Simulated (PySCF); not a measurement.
SMILES C(CCc1sccc1)=O (C7H8OS) (GFN2-xTB optimised geometry):

```
17

O     -0.015    -2.922     2.153
C     -1.102    -2.502     2.427
C     -2.120    -1.989     1.450
C     -1.543    -1.799     0.042
C     -0.610    -0.637     0.000
C      0.748    -0.637     0.000
C      1.305     0.664     0.000
C      0.362     1.636     0.003
S     -1.231     0.986     0.003
H     -1.458    -2.480     3.478
H     -2.937    -2.717     1.432
H     -2.531    -1.050     1.829
H     -2.362    -1.644    -0.663
H     -0.997    -2.700    -0.242
H      1.334    -1.539     0.011
H      2.362     0.859     0.000
H      0.492     2.700     0.005
```

Computed with CAM-B3LYP/def2-SVP in PySCF.

Question: What are the frontier orbital energies and the dipole moment?

Answer: HOMO-2 -8.90 eV, HOMO-1 -8.29 eV, HOMO -7.71 eV, LUMO 0.77 eV, LUMO+1 1.04 eV; dipole moment 1.93 D.

Meta-Löwdin charges at CAM-B3LYP/def2-SVP: O1 -0.38, C2 0.29, C3 -0.20, C4 -0.17, C5 -0.10, C6 -0.14, C7 -0.13, C8 -0.24, S9 0.22, H10 0.06, H11 0.11, H12 0.11, H13 0.10, H14 0.11, H15 0.12, H16 0.11, H17 0.12.
